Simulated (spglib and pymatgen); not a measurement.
Space group I4/mmm (No. 139); a = b = 4.055 Å, c = 9.857 Å, α = β = γ = 90.00°

| atom | site | symmetry | x | y | z |
|---|---|---|---|---|---|
| Er | 2a | 4/mmm | 0.0000 | 0.0000 | 0.0000 |
| Si | 4e | 4mm | 0.0000 | 0.0000 | 0.3791 |
| Ir | 4d | -4m2 | 0.0000 | 0.5000 | 0.2500 |

Decompose the zone-centre vibrations into irreducible representations and say which are IR or Raman active.

Point group 4/mmm, 5 atoms in the primitive cell, 15 modes. Γ = A1g + B1g + 2Eg + 3A2u + 3Eu. Acoustic: A2u + Eu. IR active: 2A2u + 2Eu. Raman active: A1g + B1g + 2Eg. Silent: none. (Labels as in phonopy's character tables, standard setting.)

Structure: Materials Project mp-3907, relaxed with DFT. Worked out with spglib and pymatgen to 0.01 Å.
